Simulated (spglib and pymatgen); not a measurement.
## Tb(GeRu)2: a form to analyse

An unreduced description of a crystal follows.

```yaml
crystal:
  lattice:
    - [-2.00066, 10.46177, 1.13109]
    - [0.36360, -3.17929, -4.78881]
    - [-0.38534, -8.86430, -4.24805]
  atoms:
    - { symbol: Ge, position: [0.66123, 0.94010, 0.59846] }
    - { symbol: Ge, position: [0.66123, 0.94010, 0.86024] }
    - { symbol: Ru, position: [0.16123, 0.94010, 0.97935] }
    - { symbol: Ru, position: [0.16123, 0.94010, 0.47935] }
    - { symbol: Tb, position: [0.66123, 0.94010, 0.22935] }
```

Q: What is the symmetry of this crystal? Give space group, standard cell and sites.

A: Tetragonal, point group 4/mmm, Pearson symbol tI10; the primitive cell holds 5 atoms. Sites, in one of the equivalent choices of origin:

Space group I4/mmm (No. 139); a = b = 4.238 Å, c = 9.837 Å, α = β = γ = 90.00°

```csv
atom,site,symmetry,x,y,z
Tb,2a,4/mmm,0.0000,0.0000,0.0000
Ge,4e,4mm,0.0000,0.0000,0.3691
Ru,4d,-4m2,0.0000,0.5000,0.2500
```

The structure is the DFT-relaxed one (GGA, GGA+U or r2SCAN) of Materials Project entry mp-21079. By spglib and pymatgen, symprec 0.01 Å.
